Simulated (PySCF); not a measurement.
Gas-phase reaction: 3 GeH2 + 3 H2 + c-Si3H6 = 3 H3SiGeH3

Method: PySCF energies plus ideal-gas RRHO corrections (1 bar). † marks an energy on the PBE0/def2-TZVP geometry and frequencies. MP2 and CCSD(T) freeze the core. All species are closed-shell singlets. Ge: all electrons, no relativistic terms. GeH2, c-Si3H6: computed as isolated molecules; such fragments, hydroxides, amides, oligomers or adducts are transient or little studied in the gas. MP2 isn't extrapolated to the basis-set limit. CCSD(T) isn't extrapolated to the basis-set limit.

CCSD(T)/def2-SVP† gives ΔH°(298 K) = -702 kJ.

What do CCSD(T)/def2-TZVPP†, MP2/def2-TZVPP†, PBE0/def2-QZVP† give?

CCSD(T)/def2-TZVPP†: -717 kJ; MP2/def2-TZVPP†: -751 kJ; PBE0/def2-QZVP†: -708 kJ. For scale, ΔH°(298 K) is -702 kJ at this level, -683 kJ at ωB97M-V/def2-TZVP†, and runs from -794 to -587 kJ over the 20 levels computed.
